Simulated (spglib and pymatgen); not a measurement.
Simulated powder pattern, Cu Kα, λ = 1.54184 Å (kinematic, ideal powder, no thermal factors, no anomalous dispersion; the 14 strongest lines at most, above 1 %, up to 2θ = 90°):

| 2θ (°) | I/Imax (%) |
|---|---|
| 18.72 | 9.5 |
| 26.59 | 27 |
| 29.42 | 100 |
| 37.96 | 9.4 |
| 39.48 | 62 |
| 40.36 | 29 |
| 49.99 | 23 |
| 55.92 | 18 |
| 57.73 | 9.9 |
| 58.41 | 13 |
| 65.49 | 20 |
| 71.60 | 10 |
| 72.20 | 9.9 |
| 86.12 | 8.5 |

Question: Pick the candidate that matches the pattern.
(A) Sr2SnS4, Ama2 (No. 40), a = 10.0637 Å, b = 10.4258 Å, c = 7.3050 Å, α = β = γ = 90.00°
(B) Sr2SnO4, I4/mmm (No. 139), a = b = 4.0642 Å, c = 12.6371 Å, α = β = γ = 90.00°
(C) SrGaSn, P6₃/mmc (No. 194), a = b = 4.5655 Å, c = 18.9603 Å, α = β = 90.00°, γ = 120.00°
(D) Sr(GaTe2)2, Cccm (No. 66), a = 6.7713 Å, b = 11.7897 Å, c = 11.8516 Å, α = β = γ = 90.00°

Answer: C, SrGaSn, P6₃/mmc (No. 194), a = b = 4.5655 Å, c = 18.9603 Å, α = β = 90.00°, γ = 120.00°

Other candidates: Sr2SnO4, DFT-relaxed, Materials Project mp-3376; Sr(GaTe2)2, DFT-relaxed, Materials Project mp-6987; Sr2SnS4, DFT-relaxed, Materials Project mp-30294.

Coordinates from mp-8914 of the Materials Project (computed, not measured). By spglib and pymatgen, symprec 0.01 Å.
